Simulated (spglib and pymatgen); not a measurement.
## Ca2RuO4 in Pbca

Space group Pbca (No. 61); a = 5.3854 Å, b = 5.4226 Å, c = 12.0925 Å, α = β = γ = 90.00°

```json
[
 {"atom": "Ca", "site": "8c", "symmetry": "1", "x": "0.0107", "y": "0.0444", "z": "0.3493"},
 {"atom": "Ru", "site": "4a", "symmetry": "-1", "x": "0.0000", "y": "0.0000", "z": "0.0000"},
 {"atom": "O", "site": "8c", "symmetry": "1", "x": "0.1984", "y": "0.3003", "z": "0.0222"},
 {"atom": "O", "site": "8c", "symmetry": "1", "x": "0.0578", "y": "0.4843", "z": "0.3339"}
]
```

How many optical modes are there at Γ, of which symmetry, and which show in IR and Raman spectra?

Point group mmm, 28 atoms in the primitive cell, 84 modes. Γ = 9Ag + 9B1g + 9B2g + 9B3g + 12Au + 12B1u + 12B2u + 12B3u. Acoustic: B1u + B2u + B3u. IR active: 11B1u + 11B2u + 11B3u. Raman active: 9Ag + 9B1g + 9B2g + 9B3g. Silent: 12Au. (Labels as in phonopy's character tables, standard setting.)

Structure: Materials Project mp-21466, relaxed with DFT. Analysis: spglib and pymatgen, 0.01 Å.
